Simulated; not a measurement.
A self-consistent single point of CdTe (P6_3mc, 4 atoms in the cell) with the unnamed code.

Level of theory: PBEsol, default PAW files made with PBE (plane waves; the unnamed code).

```
CdTe
1.0
    4.63327     0.00000     0.00000
   -2.31664     4.01253     0.00000
    0.00000     0.00000     7.60243
Cd Te
2 2
Direct
  0.33333   0.66667   0.00036
  0.66667   0.33333   0.50036
  0.33333   0.66667   0.37464
  0.66667   0.33333   0.87464
```

Reference input (self-consistent single point, DFT, LDA (PW92), plane waves, default PAW files made with PBE): basis.ecutwfc = 30.9 Ry; kpoints.mp_grid.grid = 6 6 3; hamiltonian.xc = lda; hamiltonian.pseudopotentials = {kind: paw} (the program's default PAW files); scf.occupations.method = fixed. This run's input differs from it in these lines:

Input for the unnamed code:
```diff
@@ -16,3 +16,3 @@
 hamiltonian:
-  xc: lda
+  xc: pbesol
   pseudopotentials: { kind: paw }
```

Output (repeated stretches shortened):

```
SCF iter   1: F=—  HF=-30172.653566 eV  |F-HF|=—  |Δ(HF+E_count)|=         —  Δρ=3.66e-3  dr2=2.44e-2  ethr=1.77e-3  ⟨swp⟩=4.9  Hψ=1949  notcnv=0  defer=82
all-band conjugate gradients solve this SCF's bands
preconditioner: auto → Resta (q_TF=auto, 2.438 Å⁻¹)
SCF iter   2: F=—  HF=-30172.646810 eV  |F-HF|=—  |Δ(HF+E_count)|=   6.76e-3  Δρ=1.49e-3  dr2=5.52e-3  ethr=3.38e-5  ⟨swp⟩=2.1  Hψ=1007  notcnv=0  defer=84
   [... lines left out ...]
SCF iter   4: F=—  HF=-30172.646178 eV  |F-HF|=—  |Δ(HF+E_count)|=   1.62e-4  Δρ=1.67e-4  dr2=6.92e-5  ethr=4.58e-7  ⟨swp⟩=2.0  Hψ=987  notcnv=0  defer=83
SCF iter   5: F=—  HF=-30172.646237 eV  |F-HF|=—  |Δ(HF+E_count)|=   5.88e-5  Δρ=6.08e-5  dr2=1.01e-5  ethr=9.62e-8  ⟨swp⟩=2.0  Hψ=835  notcnv=0  defer=71
SCF iter   6: F=—  HF=-30172.646255 eV  |F-HF|=—  |Δ(HF+E_count)|=   1.80e-5  Δρ=2.10e-5  dr2=7.09e-7  ethr=1.40e-8  ⟨swp⟩=2.0  Hψ=834  notcnv=0  defer=80
SCF iter   7: F=-30172.646257 eV  HF=-30172.646257 eV  |F-HF|=6.05e-8  |Δ(HF+E_count)|=   1.29e-6  Δρ=6.34e-6  dr2=6.01e-8  ethr=1.39e-10  ⟨swp⟩=13.2  Hψ=3574  notcnv=0
SCF 1 converged in 7 iterations: F = -30172.646257 eV  dr2 = 6.01e-8
Free energy (F): -30172.646257 eV
Internal energy: -30172.646257 eV  (E = F + TS)
E sigma→0 (E₀):  -30172.646257 eV
Fermi energy:    6.821820 eV
--- Forces (eV/Å), atoms counted from 1 ---
  atom   1  Cd     0.00000000    -0.00000000    -0.00438060
  atom   2  Cd     0.00000000     0.00000000    -0.00438060
  atom   3  Te     0.00000000    -0.00000000     0.00438173
  atom   4  Te     0.00000000     0.00000000     0.00438173
--- Stress (GPa, compression-positive) ---
       -1.242688       0.000000       0.000000
       -0.000000      -1.242688      -0.000000
        0.000000       0.000000      -1.285664
  P = ⅓ Tr σ = -1.2570 GPa (-12.570 kbar)
  The stress holds the Pulay correction. Without it, at fixed plane waves, as pw.x and ABINIT print it: P = -1.2843 GPa
```

The run converged in 7 iterations. Against the reference run the pressure goes from -2.74 to -1.26 GPa, the largest force hardly changes (0.007 to 0.004 eV/Å) and the gap on the mesh goes from 0.433 to 0.585 eV.

The starting cell comes from a database of computed structures (which also holds hypothetical and non-ambient phases and stackings), without a prior relaxation at this level. Spin-orbit coupling is off. The unnamed code's pressure includes its estimate of the finite-basis (Pulay) stress.
